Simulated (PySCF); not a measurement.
Gas-phase reaction: GeHF₃ + HF → GeF₄ + H₂

Method: PySCF energies (xtb for GFN2) plus ideal-gas RRHO corrections (1 bar). † marks an energy on the PBE0/def2-TZVP geometry and frequencies; other levels use their own. CCSD(T) freezes the core. All species are closed-shell singlets. Ge: all electrons, no relativistic terms. GeHF₃: computed as isolated molecules; such fragments, hydroxides, amides, oligomers or adducts are transient or little studied in the gas. CCSD(T) isn't extrapolated to the basis-set limit.

```json
[
 {"level": "CCSD(T)/def2-SVP†", "ΔH°(298 K), kJ": "?"},
 {"level": "GFN2-xTB", "ΔH°(298 K), kJ": "-10"},
 {"level": "M06-2X/def2-TZVP†", "ΔH°(298 K), kJ": "?"},
 {"level": "PBE0/def2-QZVP†", "ΔH°(298 K), kJ": "-28"},
 {"level": "LDA/def2-TZVP†", "ΔH°(298 K), kJ": "-31"}
]
```

Q: What belongs in the gaps?

A: 
- CCSD(T)/def2-SVP†, ΔH°(298 K), kJ: -42
- M06-2X/def2-TZVP†, ΔH°(298 K), kJ: -58
